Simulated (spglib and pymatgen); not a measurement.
Total pair distribution g(r) of the ideal crystal, all pairs weighted alike, broadened by a Gaussian of σ = 0.08 Å:

(r (Å), g(r)): (2.2, 0.00); (2.3, 0.05); (2.4, 1.23); (2.5, 6.65); (2.6, 7.54); (2.7, 1.79); (2.8, 0.09); (2.9, 0.00); (3.0, 0.00); (3.1, 0.00); (3.2, 0.00); (3.3, 0.00); (3.4, 0.05); (3.5, 0.69); (3.6, 2.09); (3.7, 1.33); (3.8, 0.18); (3.9, 0.00); (4.0, 0.00); (4.1, 0.00); (4.2, 0.07); (4.3, 1.35); (4.4, 5.19); (4.5, 4.19); (4.6, 0.71); (4.7, 0.03); (4.8, 0.00); (4.9, 0.04); (5.0, 0.66); (5.1, 2.07); (5.2, 1.37); (5.3, 0.19); (5.4, 0.01); (5.5, 0.06); (5.6, 0.95); (5.7, 3.24); (5.8, 2.32); (5.9, 0.35); (6.0, 0.01)

To which candidate does the pair distribution belong?
A) PtSe2, P-3m1 (No. 164), a = b = 3.7173 Å, c = 5.8201 Å, α = β = 90.00°, γ = 120.00°
B) AlNi, Pm-3m (No. 221), a = b = c = 2.8597 Å, α = β = γ = 90.00°
C) K2Pt, Fm-3m (No. 225), a = b = c = 7.5629 Å, α = β = γ = 90.00°
D) Ni3Pt, Pm-3m (No. 221), a = b = c = 3.6246 Å, α = β = γ = 90.00°

D, Ni3Pt, Pm-3m (No. 221), a = b = c = 3.6246 Å, α = β = γ = 90.00°

Other candidates: AlNi, DFT-relaxed, Materials Project mp-1487; PtSe2, DFT-relaxed, Materials Project mp-1115; K2Pt, DFT-relaxed, Materials Project mp-1062676.

Structure: Materials Project mp-12798, relaxed with DFT. By spglib and pymatgen, symprec 0.01 Å.
